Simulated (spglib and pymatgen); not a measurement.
Space group P6₃/mmc (No. 194); a = 5.8560 Å, b = 5.8560 Å, c = 14.1238 Å, α = 90.00°, β = 90.00°, γ = 120.00°

| atom | site | symmetry | x | y | z |
|---|---|---|---|---|---|
| Ba | 4f | 3m. | 0.3333 | 0.6667 | 0.0886 |
| Ba | 2b | -6m2 | 0.0000 | 0.0000 | 0.2500 |
| Mg | 2a | -3m. | 0.0000 | 0.0000 | 0.0000 |
| Ru | 4f | 3m. | 0.6667 | 0.3333 | 0.1608 |
| O | 12k | .m. | 0.3458 | 0.1729 | 0.0853 |
| O | 6h | mm2 | 0.5077 | 0.0154 | 0.2500 |

Question: List the strongest reflections for neutron radiation (λ = 1.5401 Å).

Answer: Simulated powder pattern, neutron, λ = 1.5401 Å (kinematic, ideal powder, no thermal factors, coherent scattering alone; the 30 strongest lines at most, above 1 %, up to 2θ = 90°):

| 2θ (°) | d (Å) | I/Imax (%) | hkl |
|---|---|---|---|
| 18.57 | 4.773 | 38 | (1 0 -1 1) |
| 21.55 | 4.119 | 15 | (1 0 -1 2) |
| 30.50 | 2.928 | 15 | (1 1 -2 0) |
| 30.82 | 2.898 | 9.0 | (1 0 -1 4) |
| 35.94 | 2.496 | 6.5 | (2 0 -2 1) |
| 37.65 | 2.387 | 39 | (2 0 -2 2) |
| 38.19 | 2.354 | 24 | (0006) |
| 40.35 | 2.232 | 80 | (2 0 -2 3) |
| 43.91 | 2.060 | 98 | (2 0 -2 4) |
| 48.17 | 1.887 | 33 | (2 0 -2 5) |
| 49.20 | 1.850 | 10 | (2 1 -3 2) |
| 49.64 | 1.835 | 18 | (1 1 -2 6) |
| 58.09 | 1.586 | 11 | (2 1 -3 5) |
| 58.38 | 1.579 | 31 | (2 0 -2 7) |
| 63.47 | 1.464 | 100 | (2 2 -4 0) |
| 64.21 | 1.449 | 38 | (2 0 -2 8) |
| 66.76 | 1.400 | 7.4 | (3 1 -4 1) |
| 67.30 | 1.390 | 7.5 | (2 1 -3 7) |
| 68.22 | 1.373 | 12 | (3 0 -3 6) |
| 70.49 | 1.334 | 42 | (2 0 -2 9) |
| 76.21 | 1.248 | 12 | (4 0 -4 2) |
| 76.55 | 1.243 | 47 | (2 2 -4 6) |
| 77.23 | 1.234 | 14 | (2 0 -2 10) |
| 77.95 | 1.224 | 28 | (4 0 -4 3) |
| 80.38 | 1.193 | 39 | (4 0 -4 4) |
| 81.73 | 1.177 | 23 | (0 0 0 12) |
| 83.23 | 1.160 | 11 | (3 2 -5 1) |
| 83.48 | 1.157 | 15 | (4 0 -4 5) |
| 85.26 | 1.137 | 6.4 | (2 1 -3 10) |
| 88.19 | 1.107 | 6.0 | (4 1 -5 0) |

The structure is the DFT-relaxed one (GGA, GGA+U or r2SCAN) of Materials Project entry mp-6520. Analysis: spglib and pymatgen, 0.01 Å.
